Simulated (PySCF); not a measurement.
The scaffold vinyl-X carries different groups X. Isolated molecules, 0 K electronic values unless said otherwise. One relaxed conformer stands for each flexible species; it need not be the lowest. Strings in code marks are SMILES.

Method: TPSSh-D3(BJ)/def2-TZVP // B3LYP-D3(BJ)/def2-TZVP (PySCF 2.14.0). Excitations are Tamm–Dancoff values on a coarser integration grid. The basis has no diffuse functions, so Rydberg states are missing or too high.

```
species                                       T1 excitation (TDA) (eV)  HOMO (eV)  S1 oscillator strength  LUMO (eV)
--------------------------------------------  ------------------------  ---------  ----------------------  ---------
X = formyl (`C=CC=O` (C–C–C–O torsion 180°))                      3.03      -6.69                   0.000          ?
X = silyl                                                         4.29          ?                   0.003      -0.89
X = boryl (`BC=C`)                                                3.57      -7.83                   0.000      -2.49
X = selanyl                                                       3.88          ?                   0.000          ?
```

Q: What belongs in the gaps?

A: 
- X = formyl (`C=CC=O` (C–C–C–O torsion 180°)), LUMO (eV): -2.36
- X = silyl, HOMO (eV): -7.35
- X = selanyl, HOMO (eV): -5.83
- X = selanyl, LUMO (eV): -0.46
